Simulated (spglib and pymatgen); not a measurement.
Space group C2/m (No. 12); a = 6.282 Å, b = 10.036 Å, c = 6.960 Å, α = γ = 90.00°, β = 107.54°

| atom | site | symmetry | x | y | z |
|---|---|---|---|---|---|
| Mo | 4g | 2 | 0.0000 | 0.1463 | 0.0000 |
| Cl | 4i | m | 0.2319 | 0.0000 | 0.2491 |
| Cl | 8j | 1 | 0.2373 | 0.3296 | 0.1985 |

Q: Describe the stacking of atomic layers parallel to (110) and the surface mesh of an ideal cut.

A: Surface mesh 5.920 Å × 6.960 Å, angle 99.2°, area 40.67 Å². The stacking repeats (up to a lateral shift) every 5.144 Å. Layers (atoms within 0.1 Å grouped), per mesh:

```
layer  height (Å)  atoms  gap to next (Å)
-----  ----------  -----  ---------------
1            0.00     Cl             0.44
2            0.44     Mo             0.28
3            0.72     Cl             0.95
4            1.67     Cl             0.28
5            1.95     Mo             0.44
6            2.39     Cl             1.04
7            3.42     Cl             0.69
8            4.11     Cl             1.04
```

The structure is the DFT-relaxed one (GGA, GGA+U or r2SCAN) of Materials Project entry mp-22853. Analysis: spglib and pymatgen, 0.01 Å.
